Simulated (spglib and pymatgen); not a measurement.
CeSiNi structure problem

```cif
data_CeNiSi
_chemical_formula_sum 'Ce1 Si1 Ni1'
_space_group_name_H-M_alt 'P-6m2'
_space_group_IT_number 187
_space_group_name_Hall 'P -6 2'
_cell_length_a 4.01248
_cell_length_b 4.01248
_cell_length_c 4.08457
_cell_angle_alpha 90.000
_cell_angle_beta 90.000
_cell_angle_gamma 120.000
loop_
_atom_site_label
_atom_site_type_symbol
_atom_site_symmetry_multiplicity
_atom_site_Wyckoff_symbol
_atom_site_fract_x
_atom_site_fract_y
_atom_site_fract_z
_atom_site_occupancy
Ce1 Ce 1 e 0.66667 0.33333 0.00000 1
Si1 Si 1 d 0.33333 0.66667 0.50000 1
Ni1 Ni 1 b 0.00000 0.00000 0.50000 1
```

Question: Which lines does a powder of this crystal give with Cu Kα radiation (λ = 1.54184 Å)?

Answer: Simulated powder pattern, Cu Kα, λ = 1.54184 Å (kinematic, ideal powder, no thermal factors, no anomalous dispersion; the 30 strongest lines at most, above 1 %, up to 2θ = 90°):

```csv
2θ (°),d (Å),I/Imax (%),hkl
21.76,4.085,2.3,(0001)
25.64,3.475,26,(1 0 -1 0)
33.87,2.647,100,(1 0 -1 1)
44.36,2.042,12,(0002)
45.20,2.006,34,(1 1 -2 0)
50.70,1.801,1.8,(1 1 -2 1)
51.93,1.761,7.7,(1 0 -1 2)
52.68,1.737,3.7,(2 0 -2 0)
57.66,1.599,21,(2 0 -2 1)
65.18,1.431,22,(1 1 -2 2)
71.26,1.323,3.0,(2 0 -2 2)
71.88,1.313,3.0,(2 1 -3 0)
74.91,1.268,9.6,(1 0 -1 3)
76.13,1.250,18,(2 1 -3 1)
83.45,1.158,5.5,(3 0 -3 0)
88.51,1.105,3.7,(2 1 -3 2)
```

Coordinates from mp-1226524 of the Materials Project (computed, not measured). Analysis: spglib and pymatgen, 0.01 Å.
